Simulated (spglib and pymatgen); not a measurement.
**LiFeP: one structure**

LiFeP: tetragonal, a = 3.6669 Å, b = 3.6669 Å, c = 5.8293 Å, α = 90.00°, β = 90.00°, γ = 90.00°.

Task: Compute d for (-1 0 3) and (120) and their interplanar angle.

Result: d(-1 0 3) = 1.717 Å, d(120) = 1.640 Å, angle between normals 102.1°; both lie in the zone [-6 3 -2].

Task: Compute d for (301) and (-2 1 3) and their interplanar angle.

Result: d(301) = 1.196 Å, d(-2 1 3) = 1.253 Å, angle between normals 122.5°; both lie in the zone [-1 -11 3].

Task: Compute d for (201) and (-1 0 2) and their interplanar angle.

Result: d(201) = 1.749 Å, d(-1 0 2) = 2.282 Å, angle between normals 111.0°; both lie in the zone [0 -1 0].

The structure is the DFT-relaxed one (GGA, GGA+U or r2SCAN) of Materials Project entry mp-20049. Analysis: spglib and pymatgen, 0.01 Å.
